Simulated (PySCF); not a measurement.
Gas-phase reaction: C4H8 (isobutene) = C4H6 (butadiene) + H2

Computed with PySCF and rigid-rotor harmonic-oscillator thermochemistry at 1 bar. Table values come from the NASA 1993 polynomials. † marks an energy on the PBE0/def2-TZVP geometry and frequencies; other levels use their own. 6-31G* has spherical d functions here. All species are closed-shell singlets. B3LYP is the form with VWN-RPA correlation.

PBE0/def2-QZVP† gives ΔH°(298 K) = 141.5 kJ.

Problem. What does B3LYP/6-31G* give, and where does the table lie?

Solution. B3LYP/6-31G*: 130.4 kJ. Table: 127.1 kJ.
